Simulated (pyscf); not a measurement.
## Routes from `[BH2][NH][GeH3]` + `[FH]`

Candidate steps break at most two bonds and form at most two. Each was searched with GFN2-xTB (tblite) first. Structures and frequencies: ωB97X-D3(BJ)/def2-SVP in PySCF. Energies: ωB97M-D3(BJ)/def2-TZVP, kJ/mol, from the separated reactants, singlet surface; ΔG‡ with ideal gas, 1 atm, RRHO with modes under 100 cm⁻¹ raised to 100, one conformer, R ln 2 for chiral ones without a mode under 150 cm⁻¹.

```
products                          type   ΔE‡     ΔE  ΔG‡ 298 K  ΔG‡ 900 K  ν‡ (cm⁻¹)
----------------  --------------------  ----  -----  ---------  ---------  ---------
H₂N–GeH₃ + H₂B–F  four-centre exchange  38.1   -0.1       79.1      169.9       772i
F–GeH₃ + H₂B–NH₂  four-centre exchange  86.2  -63.9      127.2      217.7       581i
```

Row 1: On the reactant side the descent ends in a complex, 23.1 kJ/mol under the separated species and 60.7 kJ/mol under the saddle at ωB97X-D3(BJ)/def2-TZVP. On the product side the descent ends in an adduct with a B–N contact (not fully relaxed), 103.9 kJ/mol under the separated species and 140.4 kJ/mol under the saddle at ωB97X-D3(BJ)/def2-TZVP. Row 2: On the reactant side the descent ends in a complex, 23.1 kJ/mol under the separated species and 107.9 kJ/mol under the saddle at ωB97X-D3(BJ)/def2-TZVP. 

Plain bond fissions and candidates not yet searched are not listed, and one of them may be faster. Each barrier is that of the saddle found; lower ones may exist. Elements up to Kr have no core potential and no relativistic terms here.
